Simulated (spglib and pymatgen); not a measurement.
Ba2In2O5 structure problem

Space group Ima2 (No. 46); a = 16.8067 Å, b = 6.1502 Å, c = 6.0000 Å, α = β = γ = 90.00°

| atom | site | symmetry | x | y | z |
|---|---|---|---|---|---|
| Ba | 8c | 1 | 0.1092 | 0.5147 | 0.0202 |
| In | 4b | m.. | 0.2500 | 0.4367 | 0.4942 |
| In | 4a | ..2 | 0.0000 | 0.0000 | 0.0249 |
| O | 4b | m.. | 0.2500 | 0.3663 | 0.1525 |
| O | 8c | 1 | 0.6371 | 0.0512 | 0.0462 |
| O | 8c | 1 | 0.0077 | 0.2542 | 0.2712 |

Problem. With the formal charges Ba +2, In +3, O -2, give the electrostatic site potentials and the Ewald energy per formula unit.

Solution. Ewald energy -236.96 eV per Ba2In2O5 (-22864 kJ/mol). Potentials: Ba (8c) -18.57 V, In (4b) -29.96 V, In (4a) -34.06 V, O (4b) 23.50 V, O (8c at 0.637, 0.051, 0.046) 20.69 V, O (8c at 0.008, 0.254, 0.271) 19.46 V (zero of potential: the cell average). This is the point-charge term alone, without repulsion, polarisation or covalency.

Coordinates from mp-20546 of the Materials Project (computed, not measured). (spglib and pymatgen; tolerance 0.01 Å.)
